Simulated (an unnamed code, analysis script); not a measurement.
# FeGe2: E(M) from dE/dM

Runs at fixed total moment give both an energy and the field that holds the moment. Check by hand that one is the integral of the other for FeGe2, and predict a withheld energy.

Main program and level: unnamed code; PBE, PAW set soft_2.

### 1. The starting structure

It takes space group I4/mcm (No. 140, tetragonal). Conventional cell: a = 5.919 Å, b = 5.919 Å, c = 4.903 Å, α = 90.00°, β = 90.00°, γ = 90.00°. Fe has 2 Fe at 2.45 Å and 8 Ge at 2.55 Å nearest. Nearest to Ge lie 4 Fe at 2.55 Å and 1 Ge at 2.59 Å. Farther neighbours are not listed.

The cell comes from the Materials Project, a database of computed structures, and the real compound, where it exists, may take another one.

The cell of this run holds 6 atoms, 2 of them with a starting moment; values «a cell» refer to the cell of the run in question.

### 2. One of the runs

Contents of input.yaml:

```yaml
crystal:
  lattice:
    - [-2.9595565636, 2.9595565636, 2.45140301]
    - [2.9595565636, -2.9595565636, 2.45140301]
    - [2.9595565636, 2.9595565636, -2.45140301]
  atoms:
    - { symbol: Fe, position: [0.75, 0.75, 0.0], spin: 0.1765 }
    - { symbol: Fe, position: [0.25, 0.25, 0.0], spin: 0.1765 }
    - { symbol: Ge, position: [0.15489261, 0.65489261, 0.80978522] }
    - { symbol: Ge, position: [0.34510739, 0.15489261, 0.5] }
    - { symbol: Ge, position: [0.65489261, 0.84510739, 0.5] }
    - { symbol: Ge, position: [0.84510739, 0.34510739, 0.19021478] }
magnetization:
  spin_polarized: true
  initial_magnetization: 0.353
  spin_locking: { lock_magnetization: hard }
kpoints:
  mp_grid: { grid: [10, 10, 10] }
hamiltonian:
  xc: pbe
scf:
  occupations: { method: fermi_dirac, width: 0.05 }
  max_iter: 120
  convergence: { dr2_threshold: 1.0e-08 }
basis:
  ecutwfc: 420.0
```

Command:

```console
> dft run input.yaml --threads 1 --pin off --max-ram 2560MiB --backend cpu --events-out ev --progress --plain --runs-dir out
```

Numbers of over 12 decimals in the logs are rounded to 6 here.

What it wrote:

```text
Engine: dft, aarch64-unknown-linux-gnu
Pseudopotentials: kind: paw
Pseudopotential: Fe, paw, valence charge 16, recommended cutoff 420 eV (normal), Fe.paw
Pseudopotential: Ge, paw, valence charge 14, recommended cutoff 420 eV (normal), Ge.paw
Functional definition: PBE
  parameter kappa = 0.804
  parameter beta = 0.066725
  exchange = pbe_x(kappa = kappa, mu = beta*pi^2/3)
[...]
E_nonlocal   = 2104.964668
  E_hartree    = 5541.758009
  E_xc         = -542.102101
  E_vxc        = -567.710542  (∫ρ·V_xc dr)
  E_paw        = -10808.655508  (= ΣΔE_a)
  E_vpaw       = -1843.607835  (= ΣTr[D̂ρ^β])
  E_aug_tail   = 0.002553  (compensation charges beyond the density's cutoff)
  E_ewald      = -10890.824319
  E_smearing   = -0.061631  (= −TS)
  E_closure    = -0.000000  (closes the sum)
  Σ components = -26140.939658   (vs F -26140.939658, Δ=0.00e0)
[key lines of the parts left out:]
SCF converged after 13 iterations
Magnetization: 0.3530 μB (44.1765 up, 43.8235 down)
Free energy (F): -26140.939658 eV
Fermi energy:    15.024913 (↑ 14.885292, ↓ 15.164534) eV
```

Elapsed: 3.3 min, on 1 thread of Arm Neoverse V2, shared host; peak memory 1.4 GiB.

### 3. The table

The runs differ in the fixed total moment M alone. Energies count from a run without spin. The field is B = (E_F↑ − E_F↓)/2μB.

| M (μB a cell) | E (meV a cell) | B (T) |
| --- | --- | --- |
| 0.353 | -25.77 | -2412 |
| 0.706 | -90.26 | -3657 |
| 1.059 | -168.19 | -3869 |
| 1.412 | -244.59 | -3505 |
| 1.765 | -305.77 | -2340 |
| 2.118 | -341.37 | -1176 |
| 2.471 | -352.65 | 100 |
| 2.824 | ? | 1405 |
| 3.177 | -292.01 | 3056 |

Wanted: E at M = 2.824 μB.

### 4. The relation

Moving δN electrons from the down to the up channel costs (E_F↑ − E_F↓) δN and raises M by 2 μB δN, so dE/dM = (E_F↑ − E_F↓)/2μB = B, and one tesla is 0.05788 meV per μB. Between neighbours the trapezoid rule gives ΔE ≈ ½ (B₁ + B₂) ΔM × 0.05788:

| from M | to M | ΔE by the rule (meV) | ΔE of the runs (meV) |
| --- | --- | --- | --- |
| 0.353 | 0.706 | -62.01 | -64.50 |
| 0.706 | 1.059 | -76.90 | -77.92 |
| 1.059 | 1.412 | -75.34 | -76.40 |
| 1.412 | 1.765 | -59.71 | -61.18 |
| 1.765 | 2.118 | -35.93 | -35.60 |
| 2.118 | 2.471 | -11.00 | -11.27 |
| 2.471 | 2.824 | 15.37 | ? |
| 2.824 | 3.177 | 45.57 | ? |

So E(2.824) ≈ -352.65 + ½ × (100 + 1405) × 0.353 × 0.05788 = -337.3 meV.

### 5. Where the field vanishes

B changes sign from negative to positive between 2.118 and 2.471 μB, a minimum of E. Linear interpolation puts B = 0 at M = 2.118 + 1176 × 0.353 / 1276 = 2.44 μB.

### 6. Outcome

```
predicted energy                           : -337 meV
computed energy                            : -338 meV
moment at B = 0, by hand and by a free run : 2.44 and 2.44 μB
```

In words: The rule predicts -337.3 meV, and the run gave -337.6 meV; the trapezoid rule takes B as linear between the points. A free run settled at 2.44 μB, against 2.44 μB by hand. Only parallel starts were used; spin–orbit coupling and spin fluctuations are left out. Energies are free energies at a smearing of 0.05 eV, and with partly filled levels differences shift, at times strongly, as the smearing goes to zero.

[Logs and program files are shortened in this print: banners, set-up blocks, solver, clock and traceback lines can be left out without a mark of their own.]

[Logs are printed without paths, hosts, clocks, repeated set-up lines and the standing remarks that a program may print on its own settings, such as how far it seeks lower states.]

[Hosts, paths, dates, database ids (printed as entryN), source tags and the programs' standing remarks are cut or masked in the printed files.]
